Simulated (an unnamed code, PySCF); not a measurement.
GeH8N2Si, SMILES [NH]([SiH2]N)[GeH3]. Atoms are numbered in the order given.

```xyz
12

Si     1.6550     0.2493    -0.3435
N      2.7972     0.4441     0.9370
N      0.2234    -0.5046     0.2782
Ge    -1.5376    -0.1439    -0.1114
H      2.4132    -0.5396    -1.3676
H      1.1402     1.4926    -1.0064
H      2.5948     1.0303     1.7409
H      3.7922     0.4226     0.7389
H      0.3701    -1.3496     0.8289
H     -2.3711    -0.4053     1.1552
H     -2.0816    -1.0318    -1.2494
H     -1.6209     1.3298    -0.5253
```

The structure is a stationary point at r2SCAN-D4/def2-SVP. This is a generated structure with no PubChem entry under its InChIKey; it may be hypothetical. Other conformers were not sampled.

Two levels are set side by side: PBE-D3(BJ)/def2-SVP (unnamed code) and r2SCAN-D4/def2-SVP (unnamed code). Each level has its own optimised geometry; the coordinates shown are those of the second. Frequencies come from the Hessian of PySCF at each geometry. Differences are taken from unrounded values.

```json
[
 {"quantity": "mean bond length (Å)", "r2SCAN-D4": "1.451", "PBE-D3(BJ)": "1.463", "PBE-D3(BJ) minus r2SCAN-D4": "0.012"},
 {"quantity": "bond Si1–N2 (Å)", "r2SCAN-D4": "1.727", "PBE-D3(BJ)": "1.740", "PBE-D3(BJ) minus r2SCAN-D4": "0.013"},
 {"quantity": "bond Si1–N3 (Å)", "r2SCAN-D4": "1.733", "PBE-D3(BJ)": "1.744", "PBE-D3(BJ) minus r2SCAN-D4": "0.011"},
 {"quantity": "bond N3–Ge4 (Å)", "r2SCAN-D4": "1.839", "PBE-D3(BJ)": "1.853", "PBE-D3(BJ) minus r2SCAN-D4": "0.013"},
 {"quantity": "bond Si1–H5 (Å)", "r2SCAN-D4": "1.499", "PBE-D3(BJ)": "1.510", "PBE-D3(BJ) minus r2SCAN-D4": "0.011"},
 {"quantity": "bond Si1–H6 (Å)", "r2SCAN-D4": "1.500", "PBE-D3(BJ)": "1.511", "PBE-D3(BJ) minus r2SCAN-D4": "0.011"},
 {"quantity": "bond N2–H7 (Å)", "r2SCAN-D4": "1.015", "PBE-D3(BJ)": "1.023", "PBE-D3(BJ) minus r2SCAN-D4": "0.007"},
 {"quantity": "bond N2–H8 (Å)", "r2SCAN-D4": "1.015", "PBE-D3(BJ)": "1.022", "PBE-D3(BJ) minus r2SCAN-D4": "0.008"},
 {"quantity": "bond N3–H9 (Å)", "r2SCAN-D4": "1.019", "PBE-D3(BJ)": "1.026", "PBE-D3(BJ) minus r2SCAN-D4": "0.006"},
 {"quantity": "bond Ge4–H10 (Å)", "r2SCAN-D4": "1.539", "PBE-D3(BJ)": "1.554", "PBE-D3(BJ) minus r2SCAN-D4": "0.016"},
 {"quantity": "bond Ge4–H11 (Å)", "r2SCAN-D4": "1.543", "PBE-D3(BJ)": "1.558", "PBE-D3(BJ) minus r2SCAN-D4": "0.015"},
 {"quantity": "bond Ge4–H12 (Å)", "r2SCAN-D4": "1.533", "PBE-D3(BJ)": "1.548", "PBE-D3(BJ) minus r2SCAN-D4": "0.015"},
 {"quantity": "highest harmonic wavenumber (cm⁻¹)", "r2SCAN-D4": "3684", "PBE-D3(BJ)": "3593", "PBE-D3(BJ) minus r2SCAN-D4": "-91"},
 {"quantity": "mean harmonic wavenumber (cm⁻¹)", "r2SCAN-D4": "1210", "PBE-D3(BJ)": "1175", "PBE-D3(BJ) minus r2SCAN-D4": "-35"},
 {"quantity": "zero-point energy (kcal/mol)", "r2SCAN-D4": "51.91", "PBE-D3(BJ)": "50.40", "PBE-D3(BJ) minus r2SCAN-D4": "-1.51"}
]
```
